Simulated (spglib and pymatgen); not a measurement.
Simulated powder pattern, Fe Kα, λ = 1.93735 Å (kinematic, ideal powder, no thermal factors, no anomalous dispersion; the 14 strongest lines at most, above 1 %, up to 2θ = 90°):

```
2θ (°)  I/Imax (%)
------  ----------
22.75           51
34.99           36
36.60          100
45.03           76
45.58          100
47.75           56
49.63           23
54.95           56
55.12           65
55.29           28
58.50           49
58.85           29
84.44           36
87.72           22
```

Problem. Pick the candidate that matches the pattern.
A. ZrCuSi2, P4/nmm, origin choice 1 (No. 129), a = b = 3.7019 Å, c = 9.1447 Å, α = β = γ = 90.00°
B. ZrVSi, P4/nmm, origin choice 1 (No. 129), a = b = 3.6819 Å, c = 7.2265 Å, α = β = γ = 90.00°
C. ZrReSi, P-62m (No. 189), a = b = 6.9749 Å, c = 3.4246 Å, α = β = 90.00°, γ = 120.00°
D. ZrSiIr, Pnma (No. 62), a = 6.5692 Å, b = 3.9651 Å, c = 7.3956 Å, α = β = γ = 90.00°

Solution. D, ZrSiIr, Pnma (No. 62), a = 6.5692 Å, b = 3.9651 Å, c = 7.3956 Å, α = β = γ = 90.00°

Other candidates: ZrCuSi2, DFT-relaxed, Materials Project mp-19953; ZrReSi, DFT-relaxed, Materials Project mp-1079238; ZrVSi, DFT-relaxed, Materials Project mp-5541.

Coordinates from mp-1102869 of the Materials Project (computed, not measured). By spglib and pymatgen, symprec 0.01 Å.
